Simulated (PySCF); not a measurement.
Gas-phase reaction: 3 BH2F ⇌ BF3 + 2 BH3

Computed with PySCF and rigid-rotor harmonic-oscillator thermochemistry at 1 bar. † marks an energy on the PBE0/def2-TZVP geometry and frequencies; other levels use their own. MP2 and CCSD(T) freeze the core. 6-31G* has spherical d functions here. All species are closed-shell singlets. B3LYP is the form with VWN-RPA correlation. BH2F: computed as isolated molecules; such fragments, hydroxides, amides, oligomers or adducts are transient or little studied in the gas. MP2 isn't extrapolated to the basis-set limit. CCSD(T) isn't extrapolated to the basis-set limit.

```
level                ΔH°(298 K), kJ
-------------------  --------------
B3LYP/6-31G*                    [?]
CCSD(T)/def2-TZVPP†              -8
HF/6-31G*                       -33
M06-2X/def2-TZVP†               [?]
MP2/def2-SVP†                   [?]
PBE/def2-TZVP†                  [?]
PBE0/def2-TZVP                   -4
LDA/def2-TZVP†                    4
ωB97X-V/def2-TZVP†               -4
```

Problem. Some entries are withheld; supply them.

Solution. 
- B3LYP/6-31G*, ΔH°(298 K), kJ: -3
- M06-2X/def2-TZVP†, ΔH°(298 K), kJ: -10
- MP2/def2-SVP†, ΔH°(298 K), kJ: -6
- PBE/def2-TZVP†, ΔH°(298 K), kJ: 6
